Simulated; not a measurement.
## Transmission past a defect: armchair graphene nanoribbon (N = 4, H edges), Si in place of one edge or surface C

Wanted: the relaxed defect and the transmission past it, beside the channels of the perfect wire.

Method: DFT PBE, plane waves, PAW; relaxation of a wire's period, in the first sound run; inputs show where later runs differ.

### 1. The starting structure

The cell holds 12 atoms: 8 C and 4 H. Its edges and angles: a = 12.543 Å, b = 7.000 Å, c = 4.260 Å, α = 90.0°, β = 90.0°, γ = 90.0°. Vacuum lies along a and b. The structure's axis is c.

### 2. The relaxed wire

Band widths follow the bond lengths, so the wire is relaxed first. The atoms and the third cell vector are free; the box across stays fixed as vacuum. A Fermi-Dirac smearing is set since the result may be a metal. The pressure printed is a third of the stress's trace over the whole box, vacuum included; only the stress along the axis is relaxed.

File input.yaml:

```yaml
crystal:
  lattice:
    - [12.543, 0.0, 0.0]
    - [0.0, 7.0, 0.0]
    - [0.0, 0.0, 4.26]
  atoms:
    - { symbol: C, position: [0.352917738, 0.5, 0.0] }
    - { symbol: C, position: [0.549004172, 0.5, 0.0] }
    - { symbol: C, position: [0.352917738, 0.5, 0.333333333] }
    - { symbol: C, position: [0.549004172, 0.5, 0.333333333] }
    - { symbol: H, position: [0.720925025, 0.5, 0.374413146] }
    - { symbol: H, position: [0.279040102, 0.5, 0.458920188] }
    - { symbol: C, position: [0.450960955, 0.5, 0.5] }
    - { symbol: C, position: [0.647047389, 0.5, 0.5] }
    - { symbol: C, position: [0.450960955, 0.5, 0.833333333] }
    - { symbol: C, position: [0.647047389, 0.5, 0.833333333] }
    - { symbol: H, position: [0.279040102, 0.5, 0.874413146] }
    - { symbol: H, position: [0.720925025, 0.5, 0.958920188] }
kpoints:
  mp_grid: { grid: [1, 1, 19] }
scf:
  occupations: { method: fermi_dirac, width: 0.05 }
hamiltonian:
  xc: pbe
relax:
  cell: { fix: [a, b, alpha, beta, gamma] }
  max_steps: 60
```

Launch:

```
dft run input.yaml --threads 8 --pin off --max-ram 16384MiB --backend cpu --events-out ev --progress --plain --runs-dir out
```

Numbers of over 12 decimals in the logs are rounded to 6 here.

The program printed:

```text
Engine: dft, aarch64-unknown-linux-gnu
Pseudopotentials: kind: paw
Pseudopotential: C, paw, valence charge 4, recommended cutoff 420 eV (normal), C.paw
Pseudopotential: H, paw, valence charge 1, recommended cutoff 420 eV (normal), H.paw
Functional definition: PBE
  parameter kappa = 0.804
  parameter beta = 0.066725
  exchange = pbe_x(kappa = kappa, mu = beta*pi^2/3)
  correlation = pbe_c(beta = beta)
Crystal: 12 atoms, lattice volume = 374.032 Å³
Basis set: ecut = 420 eV, 7325 PW (Γ), exchange–correlation on 180×96×60 points (8 copies of the dense FFT grid, shifted against one another)
Bands: 30, of which v1, the nominal top of the filled ones, is band 18 counted from 1 (17 counted from 0)
Symmetry: 8 space group operations
Space group: Pmma (ITA 51), of the structure as read, at distance tolerance 7.2e-5 Å
k-points: 10 of 19
Non-local potential: C, projectors of the file, l = 0: 2, l = 1: 2, l = 2: 1
Non-local potential: H, projectors of the file, l = 0: 2, l = 1: 1
PAW form: soft (Blöchl's): semilocal exchange-correlation on the pseudo side does not see the compensation charge
PAW one-centre angular grid: C, 110 points (default); XC on 64 Gauss nodes
PAW one-centre angular grid: H, 110 points (default); XC on 64 Gauss nodes
Initial density: superposition of atomic densities (neutral atoms: chi_scale 0, normalization atom), corrected by the library's trained network
Initial wavefunctions: pseudopotential atomic-orbital guess
Functional: x = pbe(κ = 0.804, μ = 0.219515), c = pbe(β = 0.066725)
SCF iter   1: F=—  HF=-2070.581422 eV  |F-HF|=—  |Δ(HF+E_count)|=         —  Δρ=2.40e-3  dr2=5.58e-2  ethr=1.77e-3  ⟨swp⟩=6.5  Hψ=1610  notcnv=0  defer=21
preconditioner: auto → Resta (q_TF=auto, 1.847 Å⁻¹)  ε∞=1.7  [insulator: Δε(μ)=2.362 eV  Ē_g=13.655 eV  σ=0.050 eV  W_gap=1.00  n_scr=44 (ndim 8)  ℏωp=11.5 eV  f_vac=0.666  D(μ)=0.00/eV (n_scr^D=0)  ε∞_Penn≈1.7  vacuum switching on, ρ_ref=1.4e-2 e/Å³]
SCF iter   2: F=—  HF=-2070.568323 eV  |F-HF|=—  |Δ(HF+E_count)|=   1.31e-2  Δρ=1.51e-3  dr2=8.40e-3  ethr=1.55e-4  ⟨swp⟩=2.4  Hψ=549  notcnv=0  defer=49
SCF iter   3: F=—  HF=-2070.567869 eV  |F-HF|=—  |Δ(HF+E_count)|=   4.54e-4  Δρ=6.53e-4  dr2=1.66e-3  ethr=2.33e-5  ⟨swp⟩=2.0  Hψ=457  notcnv=0  defer=49
SCF iter   4: F=—  HF=-2070.568460 eV  |F-HF|=—  |Δ(HF+E_count)|=   5.91e-4  Δρ=1.35e-4  dr2=6.39e-5  ethr=4.61e-6  ⟨swp⟩=2.6  Hψ=480  notcnv=0  defer=49
SCF iter   5: F=—  HF=-2070.568611 eV  |F-HF|=—  |Δ(HF+E_count)|=   1.51e-4  Δρ=3.44e-5  dr2=2.64e-6  ethr=1.77e-7  ⟨swp⟩=2.1  Hψ=490  notcnv=0  defer=49
SCF iter   6: F=-2070.568613 eV  HF=-2070.568613 eV  |F-HF|=7.54e-8  |Δ(HF+E_count)|=   1.27e-6  Δρ=4.59e-6  dr2=3.58e-8  ethr=2.78e-10  ⟨swp⟩=3.1  Hψ=1144  notcnv=0
SCF 1 converged in 6 iterations: F = -2070.568613 eV  dr2 = 3.58e-8
  greatest PAW one-centre occupation: 0.674 electrons in one spin orbital (limit 2), on the C atom at site 8 (counted from 0), in its partial waves of l = 0
relax step   1: F+E_penalty+E_count = -2070.56861274 eV  Δ(F+E_penalty+E_count) = +0.000e0 eV  max|allowed force component| = 2.629e0 eV/Å  Δτ_max = 0.0000 Å  P = +0.257 GPa  Ω = 374.032 Å³  fix = [a, b, alpha, beta, gamma]  reactions: a +0.246, b +0.092 GPa  (6 SCF iters, dr2 threshold 1.00e-7 eV, accepted)
Crystal: 12 atoms, lattice volume = 379.062 Å³
Basis set: ecut = 420 eV, 7441 PW (Γ), exchange–correlation on 180×96×60 points (8 copies of the dense FFT grid, shifted against one another)
Initial density: handed on by an earlier stage of this run
Initial wavefunctions: those handed on with the density
iter 1 solved again at ethr=2.60e-4 eV; its pass at ethr=3.10e-3 eV (dr2=9.36e-2 eV) is discarded
SCF iter   1: F=—  HF=-2070.808533 eV  |F-HF|=—  |Δ(HF+E_count)|=         —  Δρ=6.19e-3  dr2=9.82e-2  ethr=2.60e-4  ⟨swp⟩=3.9  Hψ=1394  notcnv=0
preconditioner: auto → Resta (q_TF=auto, 1.843 Å⁻¹)  ε∞=1.7  [insulator: Δε(μ)=2.503 eV  Ē_g=13.471 eV  σ=0.050 eV  W_gap=1.00  n_scr=44 (ndim 8)  ℏωp=11.4 eV  f_vac=0.675  D(μ)=0.00/eV (n_scr^D=0)  ε∞_Penn≈1.7  vacuum switching on, ρ_ref=1.3e-2 e/Å³]
SCF iter   2: F=—  HF=-2070.785928 eV  |F-HF|=—  |Δ(HF+E_count)|=   2.26e-2  Δρ=2.61e-3  dr2=1.21e-2  ethr=2.60e-4  ⟨swp⟩=2.6  Hψ=558  notcnv=0
SCF iter   3: F=—  HF=-2070.785381 eV  |F-HF|=—  |Δ(HF+E_count)|=   5.46e-4  Δρ=1.03e-3  dr2=2.02e-3  ethr=3.36e-5  ⟨swp⟩=2.1  Hψ=439  notcnv=0
SCF iter   4: F=—  HF=-2070.785492 eV  |F-HF|=—  |Δ(HF+E_count)|=   1.10e-4  Δρ=2.41e-4  dr2=1.07e-4  ethr=5.60e-6  ⟨swp⟩=2.1  Hψ=410  notcnv=0
SCF iter   5: F=—  HF=-2070.785635 eV  |F-HF|=—  |Δ(HF+E_count)|=   1.43e-4  Δρ=3.37e-5  dr2=3.77e-6  ethr=2.97e-7  ⟨swp⟩=2.2  Hψ=447  notcnv=0
SCF iter   6: F=-2070.785637 eV  HF=-2070.785637 eV  |F-HF|=1.21e-7  |Δ(HF+E_count)|=   1.67e-6  Δρ=7.81e-6  dr2=1.64e-7  ethr=3.33e-9  ⟨swp⟩=5.0  Hψ=975  notcnv=0
SCF 2 converged in 6 iterations: F = -2070.785637 eV  dr2 = 1.64e-7
  greatest PAW one-centre occupation: 0.675 electrons in one spin orbital (limit 2), on the C atom at site 9 (counted from 0), in its partial waves of l = 0
relax step   2: F+E_penalty+E_count = -2070.78563668 eV  Δ(F+E_penalty+E_count) = -2.170e-1 eV  max|allowed force component| = 8.073e-1 eV/Å  Δτ_max = 0.0565 Å  P = +0.050 GPa  Ω = 379.062 Å³  energy of the carried Pulay correction = -4.040e-3 eV  fix = [a, b, alpha, beta, gamma]  reactions: a +0.319, b +0.079 GPa  (6 SCF iters, dr2 threshold 1.20e-6 eV, accepted)
Crystal: 12 atoms, lattice volume = 379.464 Å³
iter 1 solved again at ethr=2.41e-5 eV; its pass at ethr=3.10e-3 eV (dr2=8.66e-3 eV) is discarded
SCF iter   1: F=—  HF=-2070.803842 eV  |F-HF|=—  |Δ(HF+E_count)|=         —  Δρ=1.88e-3  dr2=9.64e-3  ethr=2.41e-5  ⟨swp⟩=2.3  Hψ=1287  notcnv=0
preconditioner: auto → Resta (q_TF=auto, 1.843 Å⁻¹)  ε∞=1.7  [insulator: Δε(μ)=2.478 eV  Ē_g=13.480 eV  σ=0.050 eV  W_gap=1.00  n_scr=44 (ndim 8)  ℏωp=11.4 eV  f_vac=0.672  D(μ)=0.00/eV (n_scr^D=0)  ε∞_Penn≈1.7  vacuum switching on, ρ_ref=1.3e-2 e/Å³]
SCF iter   2: F=—  HF=-2070.801032 eV  |F-HF|=—  |Δ(HF+E_count)|=   2.81e-3  Δρ=7.62e-4  dr2=1.08e-3  ethr=2.41e-5  ⟨swp⟩=2.0  Hψ=435  notcnv=0
SCF iter   3: F=—  HF=-2070.800996 eV  |F-HF|=—  |Δ(HF+E_count)|=   3.57e-5  Δρ=2.51e-4  dr2=1.71e-4  ethr=3.00e-6  ⟨swp⟩=2.2  Hψ=467  notcnv=0
SCF iter   4: F=—  HF=-2070.800978 eV  |F-HF|=—  |Δ(HF+E_count)|=   1.78e-5  Δρ=7.04e-5  dr2=9.81e-6  ethr=4.76e-7  ⟨swp⟩=2.2  Hψ=466  notcnv=0
SCF iter   5: F=-2070.800981 eV  HF=-2070.800981 eV  |F-HF|=1.10e-7  |Δ(HF+E_count)|=   2.10e-6  Δρ=1.34e-5  dr2=4.25e-7  ethr=3.33e-9  ⟨swp⟩=5.0  Hψ=994  notcnv=0
SCF 3 converged in 5 iterations: F = -2070.800981 eV  dr2 = 4.25e-7
  greatest PAW one-centre occupation: 0.677 electrons in one spin orbital (limit 2), on the C atom at site 9 (counted from 0), in its partial waves of l = 0
relax step   3: F+E_penalty+E_count = -2070.80098068 eV  Δ(F+E_penalty+E_count) = -1.534e-2 eV  max|allowed force component| = 6.886e-2 eV/Å  Δτ_max = 0.0135 Å  P = +0.068 GPa  Ω = 379.464 Å³  energy of the carried Pulay correction = -4.361e-3 eV  fix = [a, b, alpha, beta, gamma]  reactions: a -0.044, b +0.077 GPa  (5 SCF iters, dr2 threshold 1.20e-6 eV, accepted)
[...]
relax step   4: F+E_penalty+E_count = -2070.80118759 eV  Δ(F+E_penalty+E_count) = -2.069e-4 eV  max|allowed force component| = 1.480e-2 eV/Å  Δτ_max = 0.0023 Å  P = +0.020 GPa  Ω = 379.644 Å³  energy of the carried Pulay correction = -4.505e-3 eV  fix = [a, b, alpha, beta, gamma]  reactions: a -0.017, b +0.077 GPa  (4 SCF iters, dr2 threshold 2.96e-7 eV, accepted)
[...]
relax step   5: F+E_penalty+E_count = -2070.80121073 eV  Δ(F+E_penalty+E_count) = -2.314e-5 eV  max|allowed force component| = 7.753e-3 eV/Å  Δτ_max = 0.0007 Å  P = +0.022 GPa  Ω = 379.645 Å³  energy of the carried Pulay correction = -4.505e-3 eV  fix = [a, b, alpha, beta, gamma]  reactions: a -0.007, b +0.077 GPa  (4 SCF iters, dr2 threshold 1.37e-8 eV, accepted)
Initial wavefunctions: pseudopotential atomic-orbital guess (no wavefunctions were taken with the density)
iter 1 solved again at ethr=3.72e-7 eV; its pass at ethr=3.10e-3 eV (dr2=1.34e-4 eV) is discarded
SCF iter   1: F=—  HF=-2070.804497 eV  |F-HF|=—  |Δ(HF+E_count)|=         —  Δρ=7.74e-5  dr2=1.67e-6  ethr=3.72e-7  ⟨swp⟩=3.8  Hψ=2571  notcnv=0
preconditioner: auto → Resta (q_TF=auto, 1.842 Å⁻¹)  ε∞=1.7  [insulator: Δε(μ)=2.460 eV  Ē_g=13.480 eV  σ=0.050 eV  W_gap=1.00  n_scr=44 (ndim 8)  ℏωp=11.4 eV  f_vac=0.672  D(μ)=0.00/eV (n_scr^D=0)  ε∞_Penn≈1.7  vacuum switching on, ρ_ref=1.3e-2 e/Å³]
SCF iter   2: F=—  HF=-2070.805454 eV  |F-HF|=—  |Δ(HF+E_count)|=   9.58e-4  Δρ=3.91e-5  dr2=3.88e-7  ethr=4.64e-9  ⟨swp⟩=2.0  Hψ=547  notcnv=0
SCF iter   3: F=—  HF=-2070.805873 eV  |F-HF|=—  |Δ(HF+E_count)|=   4.18e-4  Δρ=4.02e-6  dr2=1.63e-8  ethr=1.08e-9  ⟨swp⟩=2.0  Hψ=565  notcnv=0
SCF iter   4: F=—  HF=-2070.805882 eV  |F-HF|=—  |Δ(HF+E_count)|=   8.93e-6  Δρ=5.64e-7  dr2=8.86e-10  ethr=4.52e-11  ⟨swp⟩=2.2  Hψ=474  notcnv=0
SCF iter   5: F=—  HF=-2070.805882 eV  |F-HF|=—  |Δ(HF+E_count)|=   2.03e-9  Δρ=2.69e-7  dr2=4.57e-10  ethr=1.00e-12  ⟨swp⟩=5.6  Hψ=1050  notcnv=0
SCF iter   6: F=-2070.805882 eV  HF=-2070.805882 eV  |F-HF|=3.97e-9  |Δ(HF+E_count)|=   1.04e-9  Δρ=5.80e-8  dr2=1.22e-11  ethr=1.00e-12  ⟨swp⟩=3.2  Hψ=1126  notcnv=0
SCF 6 converged in 6 iterations: F = -2070.805882 eV  dr2 = 1.22e-11
relax step   6: F+E_penalty+E_count = -2070.80588154 eV  Δ(F+E_penalty+E_count) = -4.671e-3 eV  max|allowed force component| = 7.174e-3 eV/Å  Δτ_max = 0.0000 Å  P = +0.036 GPa  Ω = 379.645 Å³  fix = [a, b, alpha, beta, gamma]  reactions: a -0.003, b +0.096 GPa  stress off target by 1.49e-2 GPa on what of the cell is left free  SCF on the basis re-selected at this cell (its energy is not comparable with the rows above)  (6 SCF iters)
basis re-selected at this cell: Δ(F+E_penalty+E_count) = -4.671e-3 eV, ΔP = +0.014 GPa vs the last step (what re-selecting the basis moved, of the pressure what is left beyond the Pulay correction that the steps carried, after the strain that the cell walked since its last selection, with what the two solves' SCF thresholds leave and, on support functions, any second-order correction that the steps lacked; it is no m [...]
SCF converged after 6 iterations
Free energy (F): -2070.805882 eV
Harris-Foulkes:  -2070.805882 eV  (|F-HF|=3.97e-9)
Internal energy: -2070.805882 eV  (E = F + TS)
E sigma→0 (E₀):  -2070.805882 eV
Fermi energy:    -1.617628 eV
--- Per-component energies (eV) ---
  E_band       = -369.908384
  E_kinetic    = 778.857775
  E_local      = -5957.738418  (includes V_loc(G=0)·N_el)
  E_nonlocal   = 225.558442
  E_hartree    = 2580.079343
  E_xc         = -418.525073
  E_vxc        = -519.629211  (∫ρ·V_xc dr)
  E_paw        = -796.931120  (= ΣΔE_a)
  E_vpaw       = -57.110392  (= ΣTr[D̂ρ^β])
  E_aug_tail   = -0.005454  (compensation charges beyond the density's cutoff)
  E_ewald      = 1517.898623
  E_smearing   = -0.000000  (= −TS)
  E_closure    = 0.000000  (closes the sum)
  Σ components = -2070.805882   (vs F -2070.805882, Δ=0.00e0)
--- Forces (eV/Å), atoms counted from 1 ---
  atom   1  C     -0.00195172    -0.00000000     0.00717434
  atom   2  C     -0.00100623    -0.00000000    -0.00404905
  atom   3  C     -0.00195172    -0.00000000    -0.00717434
  atom   4  C     -0.00100623     0.00000000     0.00404905
  atom   5  H     -0.00128332     0.00000000    -0.00197854
  atom   6  H      0.00128332     0.00000000     0.00197854
  atom   7  C      0.00100623     0.00000000    -0.00404905
  atom   8  C      0.00195172    -0.00000000     0.00717434
  atom   9  C      0.00100623    -0.00000000     0.00404905
  atom  10  C      0.00195172    -0.00000000    -0.00717434
  atom  11  H      0.00128332     0.00000000    -0.00197854
  atom  12  H     -0.00128332     0.00000000     0.00197854
  max |Σ_I F_I| component: 8.67e-19 eV/Å
--- Stress (GPa, compression-positive) ---
       -0.003172       0.000000       0.000000
        0.000000       0.095843       0.000000
        0.000000       0.000000       0.014860
  P = ⅓ Tr σ = 0.0358 GPa (0.358 kbar)
--- Relaxed structure (5 steps of the walk, 5 accepted, 1 SCFs on fresh bases) ---
  F+E_penalty+E_count = -2070.80588154 eV   max|allowed force component| = 7.174e-3 eV/Å   (the final SCF, on the basis selected at the relaxed cell)
  cell:  # Å, volume = 379.6446 Å³
    - [12.543, 0.0, 0.0]
    - [0.0, 7.0, 0.0]
    - [0.0, 0.0, 4.323921]
  atoms:
    - { symbol: C, position: [0.354758, 0.5, 0.00825747] }
    - { symbol: C, position: [0.548979, 0.5, -0.000674905] }
    - { symbol: C, position: [0.354758, 0.5, 0.325076] }
    - { symbol: C, position: [0.548979, 0.5, 0.334008] }
    - { symbol: H, position: [0.721727, 0.5, 0.389701] }
    - { symbol: H, position: [0.278238, 0.5, 0.443633] }
    - { symbol: C, position: [0.450986, 0.5, 0.499325] }
    - { symbol: C, position: [0.645207, 0.5, 0.508257] }
    - { symbol: C, position: [0.450986, 0.5, 0.834008] }
    - { symbol: C, position: [0.645207, 0.5, 0.825076] }
    - { symbol: H, position: [0.278238, 0.5, 0.889701] }
    - { symbol: H, position: [0.721727, 0.5, 0.943633] }
```

The job ended after 5.4 s (8 threads of Arm Neoverse V1, shared host; peak memory 0.92 GiB).

Relaxation path:

```
step  energy less that of the first step (eV)  largest force component (eV/Å)  pressure (GPa)  volume (Å³)
   1                                   0.0000                          2.6294            0.26       374.03
   2                                  -0.2170                          0.8073            0.05       379.06
   3                                  -0.2324                          0.0689            0.07       379.46
   4                                  -0.2326                          0.0148            0.02       379.64
   5                                  -0.2326                          0.0078            0.02       379.64
  6*                                  -0.2373                          0.0072            0.04       379.64
```

Relaxation steps marked * repeat the geometry before them on a plane-wave basis chosen anew for their cell, so energy and pressure can jump there.

Forces are held to the 8 operations that the run works with; a distortion that breaks them can't arise in this run.

```
cell as run  before  after  change
      c (Å)   4.260  4.324  +1.5 %
```

The atoms that moved most (Å, along periodic axes as changes of fractional coordinates times the final cell, across vacuum about the mean position):

```
atom      dx     dy      dz  length
 H12   0.010  0.000  -0.066   0.067
  H6  -0.010  0.000  -0.066   0.067
  H5   0.010  0.000   0.066   0.067
 H11  -0.010  0.000   0.066   0.067
  C1   0.023  0.000   0.036   0.043
  C8  -0.023  0.000   0.036   0.043
  C3   0.023  0.000  -0.036   0.043
 C10  -0.023  0.000  -0.036   0.043
```

This step gave:

```yaml
cell_length_along_the_wire: 4.324 Å
```

The cell's length comes to 4.324 Å with spin left out.

(Part 1 of 5 ends here.)

[Logs are printed without paths, hosts, clocks, repeated set-up lines and the standing remarks that a program may print on its own settings, such as how far it seeks lower states.]

[Hosts, paths, dates, database ids (printed as entryN), source tags and the programs' standing remarks are cut or masked in the printed files.]
